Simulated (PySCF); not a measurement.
Gas-phase reaction: SiH₄ + 4 Cl + 4 F = SiF₄ + 4 HCl

Energies from PySCF, thermal terms from the rigid-rotor harmonic-oscillator model, ideal gas at 1 bar. The comparison is the NASA 1993 polynomial table, which mixes measured and estimated data. † marks an energy on the PBE0/def2-TZVP geometry and frequencies. CCSD(T) freezes the core. Open shells (unrestricted): Cl (multiplicity 2), F (multiplicity 2); the rest are closed-shell singlets. Spin-orbit splitting is ignored; it lowers the true energy and changes the entropy of Cl, F. CCSD(T) isn't extrapolated to the basis-set limit.

CCSD(T)/def2-SVP† gives ΔH°(298 K) = -2498.0 kJ.

What does LDA/def2-TZVP† give, and where does the table lie?

LDA/def2-TZVP†: -3268.1 kJ. Table: -2821.3 kJ.
